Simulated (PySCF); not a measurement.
Be(OMe)(SeH) (CH4BeOSe), SMILES C[O][Be][SeH].

The structure is a stationary point at B3LYP-D3(BJ)/def2-SVP. Other conformers were not sampled.

Method: IEF-PCM-M06-2X/def2-SVP run with PySCF.

The values are the electrostatic part of the solvation free energy, E(continuum) − E(gas) at the gas-phase geometry, in a cavity of scaled van der Waals radii (PySCF's table); cavitation and dispersion terms are not included. A continuum can't describe solvent molecules that bind to the metal. In vacuum the orbital gap is 8.40 eV. The dipole moment in vacuum is 2.53 D.

Computed values in water (ε = 78.36), ethylethanoate (ε = 5.99), chlorobenzene (ε = 5.70):
| solvent | ε | ΔG(elec) (kcal/mol) | dipole (D) | gap (eV) |
|---|---|---|---|---|
| water | 78.36 | -4.6 | 3.19 | 8.71 |
| ethylethanoate | 5.99 | -3.5 | 3.03 | 8.64 |
| chlorobenzene | 5.70 | -3.4 | 3.02 | 8.64 |
